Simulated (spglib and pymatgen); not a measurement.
**PrMgSn in Pnma**

Space group Pnma (No. 62); a = 7.7321 Å, b = 4.6202 Å, c = 9.0720 Å, α = 90.00°, β = 90.00°, γ = 90.00°

```csv
atom,site,symmetry,x,y,z
Pr,4c,.m.,0.0192,0.2500,0.3184
Mg,4c,.m.,0.1549,0.2500,0.9324
Sn,4c,.m.,0.2285,0.7500,0.1135
```

The cell is strained by +2 % along [010]; perpendicular directions and fractional coordinates are kept.

Q: What space group results, and how do the sites split?

A: Orthorhombic, point group mmm (order 8, from 8), Pearson symbol oP12. Geometry alone; nothing is said of energy. Sites in one of the equivalent settings:

Space group Pnma (No. 62); a = 7.732 Å, b = 4.713 Å, c = 9.072 Å, α = 90.00°, β = 90.00°, γ = 90.00°

```csv
atom,site,symmetry,x,y,z
Pr,4c,.m.,0.0192,0.2500,0.3184
Mg,4c,.m.,0.1549,0.2500,0.9324
Sn,4c,.m.,0.2285,0.7500,0.1135
```

The structure is the DFT-relaxed one (GGA, GGA+U or r2SCAN) of Materials Project entry mp-1102281. By spglib and pymatgen, symprec 0.01 Å.
